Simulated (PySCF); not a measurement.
Computed with B3LYP-D3(BJ)/def2-TZVP // PBE-D3(BJ)/def2-SVP in PySCF. Isolated molecules, 0 K electronic values unless said otherwise. One relaxed conformer stands for a flexible species; it need not be the lowest. B3LYP has the VWN-RPA correlation part, as in Gaussian. 

Reference species: [Sc(N(CH3)2)2(Br)] (neutral, multiplicity 1).

```
Item                                       Value
----------------------------------------  ------
charge on the central atom (Mulliken)     1.06 e
charge on the central atom (meta-Löwdin)  1.16 e
```

Changed species: [Sc(Br)3] (3 of 3 N(CH3)2 replaced by Br; the reference has 1 of 3 N(CH3)2 replaced by Br).

Q: Give the shifts of the charge on the central atom (Mulliken) and charge on the central atom (meta-Löwdin).

A: the charge on the central atom (Mulliken) stays essentially unchanged; the charge on the central atom (meta-Löwdin) rises by 0.07 e, to 1.23 e.
